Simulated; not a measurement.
Spin states of [Ga(Me)2(NH2)]+, started from a rough parent molecule geometry. Each multiplicity (2, 4) was relaxed separately from this start (or a copy with other small noise):

```xyz
12

Ga     0.0992    -0.0439     0.0892
C     -1.3690    -1.4331    -0.0335
H     -1.0020    -2.3397    -0.4987
H     -2.2330    -1.0333    -0.6547
H     -1.8195    -1.5984     0.9174
C      0.2312     1.7944    -0.8991
H      0.9082     1.6580    -1.7083
H      0.5735     2.5263    -0.1987
H     -0.7082     2.0990    -1.2682
N      1.4390    -0.4309     1.2437
H      2.2641     0.1332     1.4166
H      1.6165    -1.3315     1.5943
```

Charge 1. Energies are electronic, without zero-point terms. Only these multiplicities were tried. The multiplicity alone is fixed; the spatial state is the one that the search reached.

Problem. Give the order of the spin states from PBE0/def2-TZVP (unrestricted).

Solution. Doublet < quartet. The doublet lies lowest; the quartet follows 70.0 kcal/mol above it.

```json
[
 {"state": "doublet", "ΔE (kcal/mol)": "0.0", "<S²>": "0.76", "point group": "C2v", "bonding": "same bonds, planar with angles of 106°, 106° and 148°", "Hessian": "minimum"},
 {"state": "quartet", "ΔE (kcal/mol)": "70.0", "<S²>": "3.77", "point group": "Cs", "bonding": "same bonds, pyramidal, angles summing to 294°", "Hessian": "minimum"}
]
```

- doublet: distances Ga1–C2 1.939 Å, Ga1–C6 1.939 Å, Ga1–N10 2.044 Å; angles at Ga1 106, 106, 148°.
- quartet: distances Ga1–C2 2.149 Å, Ga1–C6 2.146 Å, Ga1–N10 2.210 Å; angles at Ga1 90, 102, 102°.
